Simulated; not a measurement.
Migration barriers of vacancies in oxides: PBE bands (plane waves to 420 eV, PAW, climbing-image NEB) beside r2SCAN single points (500 eV) at the PBE geometries. Forward barriers of single hops from the lowest site run, static nuclei, no finite-size correction. The rows are a random draw from the bands that converged and passed our checks of state and shape. Saddle orders were checked for a part of the study's bands only and are not shown. Vacancies start on their lattice site; split forms were not set up. Charge states are imposed. Spin-orbit coupling is left out.

```json
[
 {"Defect": "O vacancy in spinel ZnGa2O4, charge +2", "Route": "a nearby O jumps into the vacancy", "Hop (Å), direction in the unit cell": "2.90 along (-0.24, 0.02, 0.24)", "End over start, densest mesh run (eV)": "0.00", "Cell and PBE mesh": "56 sites, Γ", "r2SCAN k-points": "same mesh", "PBE (eV)": "1.13"},
 {"Defect": "O vacancy in corundum, charge +2", "Route": "a nearby O jumps into the vacancy", "Hop (Å), direction in the unit cell": "2.58 along (0.34, 0.04, -0.16)", "End over start, densest mesh run (eV)": "0.00", "Cell and PBE mesh": "120 sites, Γ", "r2SCAN k-points": "same mesh", "PBE (eV)": "1.77"},
 {"Defect": "O vacancy in alpha Ga2O3, charge +2", "Route": "a nearby O jumps into the vacancy", "Hop (Å), direction in the unit cell": "2.46 along (-0.56, -0.28, 0.00)", "End over start, densest mesh run (eV)": "0.00", "Cell and PBE mesh": "120 sites, Γ", "r2SCAN k-points": "same mesh", "PBE (eV)": "0.66"},
 {"Defect": "Sr vacancy in orthorhombic SrSnO3, charge -2", "Route": "a nearby Sr jumps into the vacancy", "Hop (Å), direction in the unit cell": "3.96 along (0.49, 0.00, -0.47)", "End over start, densest mesh run (eV)": "0.00", "Cell and PBE mesh": "80 sites, one k-point at (0.250, 0.250, 0.250)", "r2SCAN k-points": "same mesh", "PBE (eV)": "3.15"},
 {"Defect": "Sn vacancy in orthorhombic SrSnO3, charge -4", "Route": "a nearby Sn jumps into the vacancy", "Hop (Å), direction in the unit cell": "4.25 along (-0.52, 0.00, -0.52)", "End over start, densest mesh run (eV)": "0.00", "Cell and PBE mesh": "80 sites, one k-point at (0.250, 0.250, 0.250)", "r2SCAN k-points": "same mesh", "PBE (eV)": "5.00"},
 {"Defect": "Ga vacancy in alpha Ga2O3, charge -3", "Route": "a nearby Ga jumps into the vacancy", "Hop (Å), direction in the unit cell": "2.43 along (0.00, 0.00, 0.18)", "End over start, densest mesh run (eV)": "0.00", "Cell and PBE mesh": "120 sites, Γ", "r2SCAN k-points": "same mesh", "PBE (eV)": "1.27"},
 {"Defect": "O vacancy in TeO2 (P4_12_12), charge +2", "Route": "a nearby O jumps into the vacancy", "Hop (Å), direction in the unit cell": "2.53 along (0.45, 0.17, -0.11)", "End over start, densest mesh run (eV)": "0.00", "Cell and PBE mesh": "48 sites, Γ", "r2SCAN k-points": "same mesh", "PBE (eV)": "0.64"},
 {"Defect": "O vacancy in alpha quartz, charge 0", "Route": "a nearby O jumps into the vacancy", "Hop (Å), direction in the unit cell": "2.13 along (0.34, 0.17, -0.28)", "End over start, densest mesh run (eV)": "0.00", "Cell and PBE mesh": "72 sites, Γ", "r2SCAN k-points": "same mesh", "PBE (eV)": "4.60"}
]
```

Q: What does r2SCAN give for each row, and how does it differ from PBE over these rows?

A: In the order of the rows: 1.28, 1.94, 0.65, 3.25, 5.37, 1.14, 0.77, 5.10 eV. Against PBE it lies higher in 6 of 8 rows and lower in 1 (differences over 0.03 eV). The mean difference is +0.16 eV (median +0.14) and the mean size 0.20 eV; the largest, +0.50 eV, is in row 8.
